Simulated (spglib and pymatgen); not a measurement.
**Zr2Ga: a form to analyse**

A powder of Zr₂Ga is tetragonal.

Simulated powder pattern, Fe Kα, λ = 1.93735 Å (kinematic, ideal powder, no thermal factors, no anomalous dispersion; the 18 strongest lines at most, above 1 %, up to 2θ = 90°):

```tsv
2θ (°)	I/Imax (%)
23.68	1.1
41.46	8.7
43.38	100
48.31	32
48.46	8.5
54.48	25
54.63	39
65.64	1.9
67.05	2.4
70.96	1.3
75.99	2.6
76.97	20
77.20	9.9
80.92	6.4
85.66	17
```

### Question
Index the lines and give the lattice centring and cell parameters.

### Answer
Centring I, a = 6.6759 Å, b = 6.6759 Å, c = 5.4727 Å, α = 90.00°, β = 90.00°, γ = 90.00°. Lines: 23.68° (110), 41.46° (002), 43.38° (211), 48.31° (112), 48.46° (220), 54.48° (202), 54.63° (310), 65.64° (222), 67.05° (321), 70.96° (400), 75.99° (330), 76.97° (213), 77.20° (411), 80.92° (420), 85.66° (402). The structure behind the pattern has space group I4/mcm (No. 140); the lines alone need not fix it.

Coordinates from mp-569833 of the Materials Project (computed, not measured). (spglib and pymatgen; tolerance 0.01 Å.)
